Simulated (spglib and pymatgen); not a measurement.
Space group Ima2 (No. 46); a = 7.504 Å, b = 10.551 Å, c = 7.446 Å, α = 90.00°, β = 90.00°, γ = 90.00°

| atom | site | symmetry | x | y | z |
|---|---|---|---|---|---|
| K | 4b | m.. | 0.7500 | 0.2324 | 0.2818 |
| Ta | 4a | ..2 | 0.0000 | 0.0000 | 0.9985 |
| W | 4b | m.. | 0.2500 | 0.2497 | 0.2476 |
| O | 4b | m.. | 0.7500 | 0.0637 | 0.0017 |
| O | 4b | m.. | 0.2500 | 0.3065 | 0.0000 |
| O | 8c | 1 | 0.0664 | 0.3718 | 0.3140 |
| O | 8c | 1 | 0.0675 | 0.1273 | 0.1861 |

Task: List all atoms of the conventional cell.

Result: 36 atoms, in fractional coordinates:

```csv
atom,x,y,z
K,0.2500,0.7324,0.7818
K,0.2500,0.7676,0.2818
K,0.7500,0.2324,0.2818
K,0.7500,0.2676,0.7818
Ta,0.0000,0.0000,0.9985
Ta,0.0000,0.5000,0.4985
Ta,0.5000,0.0000,0.9985
Ta,0.5000,0.5000,0.4985
W,0.2500,0.2497,0.2476
W,0.2500,0.2503,0.7476
W,0.7500,0.7497,0.7476
W,0.7500,0.7503,0.2476
O,0.2500,0.5637,0.5017
O,0.2500,0.9363,0.0017
O,0.7500,0.0637,0.0017
O,0.7500,0.4363,0.5017
O,0.2500,0.1935,0.5000
O,0.2500,0.3065,0.0000
O,0.7500,0.6935,0.0000
O,0.7500,0.8065,0.5000
O,0.0664,0.1282,0.8140
O,0.0664,0.3718,0.3140
O,0.4336,0.1282,0.8140
O,0.4336,0.3718,0.3140
O,0.5664,0.6282,0.3140
O,0.5664,0.8718,0.8140
O,0.9336,0.6282,0.3140
O,0.9336,0.8718,0.8140
O,0.0675,0.1273,0.1861
O,0.0675,0.3727,0.6861
O,0.4325,0.1273,0.1861
O,0.4325,0.3727,0.6861
O,0.5675,0.6273,0.6861
O,0.5675,0.8727,0.1861
O,0.9325,0.6273,0.6861
O,0.9325,0.8727,0.1861
```

Structure: Materials Project mp-1223039, relaxed with DFT. By spglib and pymatgen, symprec 0.01 Å.
